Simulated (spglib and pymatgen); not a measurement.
CeNi₅: one structure

```
CELL_PARAMETERS angstrom
      4.84125     0.00000     0.00000
     -2.42062     4.19265     0.00000
      0.00000     0.00000     3.95419
ATOMIC_POSITIONS crystal
  Ce 0.00000 0.00000 0.00000
  Ni 0.00000 0.50000 0.50000
  Ni 0.50000 0.00000 0.50000
  Ni 0.50000 0.50000 0.50000
  Ni 0.33333 0.66667 0.00000
  Ni 0.66667 0.33333 0.00000
```

Task: Convert this structure to an XYZ file.

Result: 
```xyz
6
Lattice="4.8412 0.0000 0.0000 -2.4206 4.1926 0.0000 0.0000 0.0000 3.9542" Properties=species:S:1:pos:R:3 pbc="T T T"
Ce     0.0000     0.0000     0.0000
Ni    -1.2103     2.0963     1.9771
Ni     2.4206     0.0000     1.9771
Ni     1.2103     2.0963     1.9771
Ni     0.0000     2.7951     0.0000
Ni     2.4206     1.3975     0.0000
```

Coordinates from mp-1910 of the Materials Project (computed, not measured). Worked out with spglib and pymatgen to 0.01 Å.
